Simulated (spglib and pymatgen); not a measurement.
## Cu(PO3)2: one structure

Space group C2/c (No. 15); a = 12.684 Å, b = 8.054 Å, c = 9.511 Å, α = γ = 90.00°, β = 118.59°

| atom | site | symmetry | x | y | z |
|---|---|---|---|---|---|
| Cu | 4e | 2 | 0.0000 | 0.4457 | 0.2500 |
| Cu | 4d | -1 | 0.2500 | 0.2500 | 0.5000 |
| P | 8f | 1 | 0.4883 | 0.2569 | 0.0229 |
| P | 8f | 1 | 0.1869 | 0.0047 | 0.6968 |
| O | 8f | 1 | 0.2186 | 0.4078 | 0.3266 |
| O | 8f | 1 | 0.0372 | 0.2677 | 0.4085 |
| O | 8f | 1 | 0.0816 | 0.1315 | 0.6673 |
| O | 8f | 1 | 0.4549 | 0.1123 | 0.0875 |
| O | 8f | 1 | 0.1261 | 0.1255 | 0.0545 |
| O | 8f | 1 | 0.2256 | 0.0706 | 0.3547 |

Problem. List the spots of the zero-order Laue zone for the beam along [011].

Solution. one of each Friedel pair, out to 0.56 1/Å (kinematic intensities, thin crystal, no double diffraction; above 0.5 % of the strongest):

| hkl | g (1/Å) | d (Å) | I (%) |
|---|---|---|---|
| 1 1 -1 | 0.166 | 6.027 | 7.0 |
| 200 | 0.180 | 5.569 | 4.2 |
| 1 -1 1 | 0.219 | 4.559 | 5.9 |
| 3 1 -1 | 0.267 | 3.741 | 17 |
| 2 2 -2 | 0.332 | 3.014 | 0.6 |
| 0 2 -2 | 0.345 | 2.899 | 100 |
| 400 | 0.359 | 2.784 | 67 |
| 3 -1 1 | 0.365 | 2.740 | 7.2 |
| 4 2 -2 | 0.407 | 2.457 | 37 |
| 5 1 -1 | 0.424 | 2.358 | 17 |
| 2 -2 2 | 0.439 | 2.280 | 3.0 |
| 1 3 -3 | 0.495 | 2.020 | 39 |
| 6 2 -2 | 0.535 | 1.871 | 2.2 |
| 600 | 0.539 | 1.856 | 1.1 |
| 1 -3 3 | 0.554 | 1.806 | 5.2 |
| 5 3 -3 | 0.561 | 1.782 | 8.8 |

Structure: Materials Project mp-17224, relaxed with DFT. Analysis: spglib and pymatgen, 0.01 Å.
